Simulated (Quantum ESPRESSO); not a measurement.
# Mg5Zn3O8 (Zn on 38 % of the Mg sites, one arrangement): which shell does photoemission see at 21.2 and 1486.7 eV? (LDA)

The valence band of Mg5Zn3O8 (Zn on 38 % of the Mg sites, one arrangement) mixes several shells. Work out by hand which one leads the spectrum's area at each photon energy.

Filled states come from the projected DOS of Quantum ESPRESSO 7.5 (LDA, plane waves); cross sections σ and asymmetry parameters β are those of free atoms in a Dirac–Hartree–Slater calculation. A shell's area is states × σ × angular factor, which is 1 − β·P₂(cos θ)/2 for unpolarised light, with θ = 54.7° from the beam and P₂ = 0.001.

**At 21.2 eV** (states counted from 11.2 eV below the zero; other shells add 0.46 to the products' sum of 126):

| shell | filled states a cell | cross section (Mb an electron) | β | angular factor | product | share by hand (%) | share in the simulated spectrum (%) |
| --- | --- | --- | --- | --- | --- | --- | --- |
| Zn 3d | 29.78 | 0.394 | 0.01 | 1.00 | 11.7 | 9 | 9 |
| O 2s | 0.82 | 0 | 0.00 | 1.00 | 0 | 0 | 0 |
| O 2p | 41.87 | 2.73 | 0.81 | 1.00 | 114 | 90 | 90 |

**At 1486.7 eV** (states counted from 19.9 eV below the zero; other shells add 0.0014 to the products' sum of 0.0501):

```
shell  filled states a cell  cross section (Mb an electron)     β  angular factor  product  share by hand (%)  share in the simulated spectrum (%)
Zn 3d                 29.95                          0.0011  1.00            1.00    0.033                 66                                   66
 O 2s                 13.97                        0.000939  2.00            1.00   0.0131                 26                                   26
 O 2p                 41.89                        6.28e-05  0.51            1.00  0.00263                  5                                    5
```

O 2p leads at 21.2 eV and Zn 3d at 1486.7 eV. Between the two energies σ of O 2p changes by a factor 2.3e-5 and that of Zn 3d by 0.0028, so their ratio moves 121-fold in favour of the second. The simulated spectrum uses the same rule on the energy-resolved DOS, so the two share columns agree within a few points.

Only crystals where the two columns agree within 4 points and the lead is clear are worked in this form. Free-atom cross sections ignore the solid's final states, no escape depth or background enters, and the count of states a shell hangs on the projection.

Wall times in the study that this comes from, which may hold more runs than are used here (LDA, Mg5Zn3O8, 16 atoms, k-mesh 6×6×6, cutoff 544.2 eV), all on 8 MPI ranks of Arm Neoverse V2, shared host:

| program | run | wall time |
| --- | --- | --- |
| Quantum ESPRESSO's pw.x | relaxation of atoms | 2 min |
| Quantum ESPRESSO's pw.x | SCF | 45 s |
| Quantum ESPRESSO's projwfc.x | projections | 2.7 s |

Each time is that of one step. Some steps read the files of earlier runs, which need not all be listed here.

[Logs are printed without paths, hosts, clocks, repeated set-up lines and the standing remarks that a program may print on its own settings, such as how far it seeks lower states.]
